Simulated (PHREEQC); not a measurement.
Predominance of Cu at 25 °C: total Cu 8e-05 mol/kgw, in an inert sodium salt; pH is set by adding NaOH or an inert acid, and the ionic strength runs from 0.010 to 0.15 mol/kgw over the map. No CO2 enters from the air. The second axis is pe, inside the stability field of water, with full redox equilibrium. The run lets Tenorite, CuMetal, Cuprite precipitate or redissolve, and no other solid.  Each point names the form that holds most of the Cu.

The numbers come from PHREEQC with the ion-association model, wateq4f.dat.

### Question
At pe = -4, how does the predominant form change with pH (grid from 5 to 13, step 1)?

### Answer
CuMetal (solid) at pH 5 to 11; Cuprite (solid) at pH 12 to 13.

Phases and species missing from the database can't appear, and slow reactions may keep a real system off this map.
